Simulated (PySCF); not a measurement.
Gas-phase reaction: 3 SnHCl + 3 HCl = 2 SnH₃Cl + SnCl₄

Energies from PySCF (xtb for GFN2), thermal terms from the rigid-rotor harmonic-oscillator model, ideal gas at 1 bar. † marks an energy on the PBE0/def2-TZVP geometry and frequencies; other levels use their own. All species are closed-shell singlets. Sn: scalar-relativistic def2 core potential, no spin-orbit coupling. SnHCl, SnH₃Cl: computed as isolated molecules; such fragments, hydroxides, amides, oligomers or adducts are transient or little studied in the gas. The harmonic model lacks anharmonicity and excited electronic states, which grow with temperature; levels with a mode under 35 cm⁻¹ are left out. Soft modes under 120 cm⁻¹ make the harmonic entropy rough for SnCl₄.

```
level               ΔE electronic, kJ  ΔH°(298 K), kJ  ΔS°(298 K), J/K  ΔG°(1200 K), kJ
------------------  -----------------  --------------  ---------------  ---------------
BLYP/def2-TZVP†                  -189            -177             -462              362
GFN2-xTB                           53              70             -448              593
PBE/def2-SVP                     -286            -275             -459              259
PBE0/def2-SVP†                   -317            -305             -462              235
PBE0/def2-TZVP                   -317            -305             -462              234
LDA/def2-TZVP†                   -369            -357             -462              182
ωB97M-V/def2-TZVP†               -333            -321             -462              218
ωB97X-V/def2-TZVP†               -362            -350             -462              190
```
ΔH° is lowest at LDA/def2-TZVP† and highest at GFN2-xTB. No reference value is set beside these.
